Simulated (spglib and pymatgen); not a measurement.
Space group Pna2₁ (No. 33); a = 11.0862 Å, b = 8.4660 Å, c = 5.2155 Å, α = 90.00°, β = 90.00°, γ = 90.00°

```csv
atom,site,symmetry,x,y,z
Li,4a,1,0.1802,0.3247,0.7641
Zn,4a,1,0.1237,0.1311,0.2629
H,4a,1,0.0164,0.5488,0.0926
H,4a,1,0.0412,0.6686,0.3220
As,4a,1,0.3292,0.4210,0.2577
O,4a,1,0.0149,0.4116,0.7562
O,4a,1,0.4566,0.3191,0.1708
O,4a,1,0.1683,0.1088,0.6270
O,4a,1,0.1896,0.9402,0.0849
O,4a,1,0.2073,0.3224,0.1323
```

**Question.** List all atoms of the conventional cell.

**Answer.** 40 atoms, in fractional coordinates:

```json
[
 {"atom": "Li", "x": "0.1802", "y": "0.3247", "z": "0.7641"},
 {"atom": "Li", "x": "0.3198", "y": "0.8247", "z": "0.2641"},
 {"atom": "Li", "x": "0.6802", "y": "0.1753", "z": "0.7641"},
 {"atom": "Li", "x": "0.8198", "y": "0.6753", "z": "0.2641"},
 {"atom": "Zn", "x": "0.1237", "y": "0.1311", "z": "0.2629"},
 {"atom": "Zn", "x": "0.3763", "y": "0.6311", "z": "0.7629"},
 {"atom": "Zn", "x": "0.6237", "y": "0.3689", "z": "0.2629"},
 {"atom": "Zn", "x": "0.8763", "y": "0.8689", "z": "0.7629"},
 {"atom": "H", "x": "0.0164", "y": "0.5488", "z": "0.0926"},
 {"atom": "H", "x": "0.4836", "y": "0.0488", "z": "0.5926"},
 {"atom": "H", "x": "0.5164", "y": "0.9512", "z": "0.0926"},
 {"atom": "H", "x": "0.9836", "y": "0.4512", "z": "0.5926"},
 {"atom": "H", "x": "0.0412", "y": "0.6686", "z": "0.3220"},
 {"atom": "H", "x": "0.4588", "y": "0.1686", "z": "0.8220"},
 {"atom": "H", "x": "0.5412", "y": "0.8314", "z": "0.3220"},
 {"atom": "H", "x": "0.9588", "y": "0.3314", "z": "0.8220"},
 {"atom": "As", "x": "0.1708", "y": "0.9210", "z": "0.7577"},
 {"atom": "As", "x": "0.3292", "y": "0.4210", "z": "0.2577"},
 {"atom": "As", "x": "0.6708", "y": "0.5790", "z": "0.7577"},
 {"atom": "As", "x": "0.8292", "y": "0.0790", "z": "0.2577"},
 {"atom": "O", "x": "0.0149", "y": "0.4116", "z": "0.7562"},
 {"atom": "O", "x": "0.4851", "y": "0.9116", "z": "0.2562"},
 {"atom": "O", "x": "0.5149", "y": "0.0884", "z": "0.7562"},
 {"atom": "O", "x": "0.9851", "y": "0.5884", "z": "0.2562"},
 {"atom": "O", "x": "0.0434", "y": "0.8191", "z": "0.6708"},
 {"atom": "O", "x": "0.4566", "y": "0.3191", "z": "0.1708"},
 {"atom": "O", "x": "0.5434", "y": "0.6809", "z": "0.6708"},
 {"atom": "O", "x": "0.9566", "y": "0.1809", "z": "0.1708"},
 {"atom": "O", "x": "0.1683", "y": "0.1088", "z": "0.6270"},
 {"atom": "O", "x": "0.3317", "y": "0.6088", "z": "0.1270"},
 {"atom": "O", "x": "0.6683", "y": "0.3912", "z": "0.6270"},
 {"atom": "O", "x": "0.8317", "y": "0.8912", "z": "0.1270"},
 {"atom": "O", "x": "0.1896", "y": "0.9402", "z": "0.0849"},
 {"atom": "O", "x": "0.3104", "y": "0.4402", "z": "0.5849"},
 {"atom": "O", "x": "0.6896", "y": "0.5598", "z": "0.0849"},
 {"atom": "O", "x": "0.8104", "y": "0.0598", "z": "0.5849"},
 {"atom": "O", "x": "0.2073", "y": "0.3224", "z": "0.1323"},
 {"atom": "O", "x": "0.2927", "y": "0.8224", "z": "0.6323"},
 {"atom": "O", "x": "0.7073", "y": "0.1776", "z": "0.1323"},
 {"atom": "O", "x": "0.7927", "y": "0.6776", "z": "0.6323"}
]
```

The structure is the DFT-relaxed one (GGA, GGA+U or r2SCAN) of Materials Project entry mp-774651. Analysis: spglib and pymatgen, 0.01 Å.
